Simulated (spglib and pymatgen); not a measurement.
ScPS4: one structure

```cif
data_P2S8Sc2
_chemical_formula_sum 'Sc2 P2 S8'
_space_group_name_H-M_alt 'P-1'
_space_group_IT_number 2
_space_group_name_Hall '-P 1'
_cell_length_a 6.24730
_cell_length_b 6.53241
_cell_length_c 6.94664
_cell_angle_alpha 86.445
_cell_angle_beta 88.430
_cell_angle_gamma 81.177
loop_
_space_group_symop_operation_xyz
  'x, y, z'
  '-x, -y, -z'
loop_
_atom_site_label
_atom_site_type_symbol
_atom_site_symmetry_multiplicity
_atom_site_Wyckoff_symbol
_atom_site_fract_x
_atom_site_fract_y
_atom_site_fract_z
_atom_site_occupancy
Sc1 Sc 2 i 0.20502 0.69526 0.06257 1
P1 P 2 i 0.31192 0.26472 0.81811 1
S1 S 2 i 0.57802 0.23484 0.64872 1
S2 S 2 i 0.12185 0.03860 0.79704 1
S3 S 2 i 0.40375 0.28717 0.09630 1
S4 S 2 i 0.08727 0.52301 0.75351 1
```

### Question
Compute the powder pattern for neutron radiation (λ = 1.5401 Å).

### Answer
Simulated powder pattern, neutron, λ = 1.5401 Å (kinematic, ideal powder, no thermal factors, coherent scattering alone; the 30 strongest lines at most, above 1 %, up to 2θ = 90°):

```json
[
 {"2θ (°)": "12.76", "d (Å)": "6.932", "I/Imax (%)": "100", "hkl": "(001)"},
 {"2θ (°)": "13.73", "d (Å)": "6.444", "I/Imax (%)": "9.8", "hkl": "(010)"},
 {"2θ (°)": "19.33", "d (Å)": "4.588", "I/Imax (%)": "38", "hkl": "(0 -1 1)"},
 {"2θ (°)": "27.65", "d (Å)": "3.222", "I/Imax (%)": "21", "hkl": "(020)"},
 {"2θ (°)": "29.85", "d (Å)": "2.989", "I/Imax (%)": "10", "hkl": "(021)"},
 {"2θ (°)": "30.11", "d (Å)": "2.965", "I/Imax (%)": "13", "hkl": "(210)"},
 {"2θ (°)": "30.81", "d (Å)": "2.899", "I/Imax (%)": "31", "hkl": "(112)"},
 {"2θ (°)": "31.92", "d (Å)": "2.801", "I/Imax (%)": "15", "hkl": "(-2 0 1)"},
 {"2θ (°)": "32.77", "d (Å)": "2.730", "I/Imax (%)": "9.5", "hkl": "(1 2 -1)"},
 {"2θ (°)": "33.23", "d (Å)": "2.693", "I/Imax (%)": "15", "hkl": "(1 -2 0)"},
 {"2θ (°)": "33.36", "d (Å)": "2.683", "I/Imax (%)": "25", "hkl": "(2 1 -1)"},
 {"2θ (°)": "36.37", "d (Å)": "2.467", "I/Imax (%)": "13", "hkl": "(-2 1 1)"},
 {"2θ (°)": "36.92", "d (Å)": "2.432", "I/Imax (%)": "9.8", "hkl": "(022)"},
 {"2θ (°)": "38.64", "d (Å)": "2.327", "I/Imax (%)": "11", "hkl": "(221)"},
 {"2θ (°)": "40.57", "d (Å)": "2.221", "I/Imax (%)": "9.8", "hkl": "(1 2 -2)"},
 {"2θ (°)": "40.88", "d (Å)": "2.205", "I/Imax (%)": "13", "hkl": "(2 1 -2)"},
 {"2θ (°)": "41.43", "d (Å)": "2.177", "I/Imax (%)": "14", "hkl": "(103)"},
 {"2θ (°)": "41.95", "d (Å)": "2.151", "I/Imax (%)": "13", "hkl": "(-1 0 3)"},
 {"2θ (°)": "42.30", "d (Å)": "2.134", "I/Imax (%)": "14", "hkl": "(113)"},
 {"2θ (°)": "42.92", "d (Å)": "2.105", "I/Imax (%)": "9.9", "hkl": "(-2 1 2)"},
 {"2θ (°)": "43.53", "d (Å)": "2.077", "I/Imax (%)": "15", "hkl": "(2 -2 0)"},
 {"2θ (°)": "44.85", "d (Å)": "2.019", "I/Imax (%)": "16", "hkl": "(0 -3 1)"},
 {"2θ (°)": "45.89", "d (Å)": "1.975", "I/Imax (%)": "11", "hkl": "(2 -2 1)"},
 {"2θ (°)": "46.97", "d (Å)": "1.932", "I/Imax (%)": "9.2", "hkl": "(2 2 -2)+(023)"},
 {"2θ (°)": "47.71", "d (Å)": "1.904", "I/Imax (%)": "12", "hkl": "(230)"},
 {"2θ (°)": "49.87", "d (Å)": "1.827", "I/Imax (%)": "9.5", "hkl": "(321)"},
 {"2θ (°)": "50.44", "d (Å)": "1.807", "I/Imax (%)": "9.6", "hkl": "(2 3 -1)"},
 {"2θ (°)": "55.25", "d (Å)": "1.661", "I/Imax (%)": "22", "hkl": "(-1 0 4)"},
 {"2θ (°)": "56.78", "d (Å)": "1.620", "I/Imax (%)": "9.6", "hkl": "(133)"},
 {"2θ (°)": "57.52", "d (Å)": "1.600", "I/Imax (%)": "9.2", "hkl": "(141)"}
]
```

The structure is the DFT-relaxed one (GGA, GGA+U or r2SCAN) of Materials Project entry mp-6999. Analysis: spglib and pymatgen, 0.01 Å.
